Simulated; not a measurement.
**Several settings converged on HfN (I4mm, 2 atoms in the cell)**

```
CELL_PARAMETERS angstrom
      0.00000     2.24870     2.24870
      2.24870     0.00000     2.24870
      2.24870     2.24870     0.00000
ATOMIC_POSITIONS crystal
  Hf 0.01112 0.01112 0.98888
  N  0.50000 0.50000 0.50000
```

Base method: PBEsol, default PAW files made with PBE (plane waves).

Base settings: basis.ecutwfc = 420 eV; kpoints.mp_grid.grid = 13 13 13; hamiltonian.xc = pbesol; hamiltonian.pseudopotentials = {kind: paw} (the program's default PAW files); scf.occupations.method = fermi_dirac; scf.occupations.width = 0.1 eV.

**The width of Gaussian smearing**

In this ladder: kpoints.mp_grid.grid = 21 21 21; scf.occupations.method = gaussian.

Narrow widths need finer meshes than wide ones, so the last steps can hold mesh noise.

```csv
scf.occupations.width,free energy less the last step's (meV/atom),energy extrapolated to zero width less the last step's (meV/atom)
1 eV,-72.89,-2.35
0.5 eV,-18.82,-0.59
0.3 eV,-6.87,-0.24
0.2 eV,-3.02,-0.11
0.1 eV,-0.63,-0.03
0.05 eV,0.00,0.00
```

Widest scf.occupations.width that holds the energy extrapolated to zero width within 0.5 meV/atom of the last step, with all finer ones: 0.3 eV; the step before is off by 0.59 meV/atom.

Widest scf.occupations.width that holds the free energy within 5 meV/atom of the last step, with all finer ones: 0.2 eV; the step before is off by 6.9 meV/atom.

The extrapolation to zero width removes most of the smearing's effect on the energy.

**The width of cold smearing**

In this ladder: kpoints.mp_grid.grid = 21 21 21; scf.occupations.method = cold.

Narrow widths need finer meshes than wide ones, so the last steps can hold mesh noise.

```csv
scf.occupations.width,free energy less the last step's (meV/atom)
1 eV,-11.38
0.5 eV,-1.77
0.3 eV,-0.43
0.2 eV,-0.11
0.1 eV,-0.09
0.05 eV,0.00
```

Widest scf.occupations.width that holds the free energy within 5 meV/atom of the last step, with all finer ones: 0.5 eV; the step before is off by 11 meV/atom.

On the base run: the starting cell has typed, rounded lattice constants, without a prior relaxation at this level. Its lattice was rescaled by up to half a per cent. One atom was moved a little off its site on purpose.

Keys are those of the program.
